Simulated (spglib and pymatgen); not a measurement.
Space group P-62m (No. 189); a = 7.7567 Å, b = 7.7567 Å, c = 3.7603 Å, α = 90.00°, β = 90.00°, γ = 120.00°

```tsv
atom	site	symmetry	x	y	z
Sc	3g	m2m	0.7634	0.7634	0.5000
Sc	3f	m2m	0.0000	0.6083	0.0000
Ni	1a	-62m	0.0000	0.0000	0.0000
Te	2d	-6..	0.3333	0.6667	0.5000
```

The cell is strained by +2 % along [111]; perpendicular directions and fractional coordinates are kept.

Q: Which space group has the crystal after this change?

A: Monoclinic, point group m (order 2, from 12), Pearson symbol mS18. Sites in one of the equivalent settings:

Space group Cm (No. 8); a = 7.883 Å, b = 13.435 Å, c = 3.775 Å, α = 90.00°, β = 90.89°, γ = 90.00°

```
atom  site  symmetry       x       y       z
----  ----  --------  ------  ------  ------
Sc      4b         1  0.1183  0.1183  0.5000
Sc      2a         m  0.2634  0.5000  0.5000
Sc      4b         1  0.3042  0.3042  0.0000
Sc      2a         m  0.3917  0.0000  0.0000
Ni      2a         m  0.0000  0.0000  0.0000
Te      4b         1  0.5000  0.1667  0.5000
```

Structure: Materials Project mp-10446, relaxed with DFT. (spglib and pymatgen; tolerance 0.01 Å.)
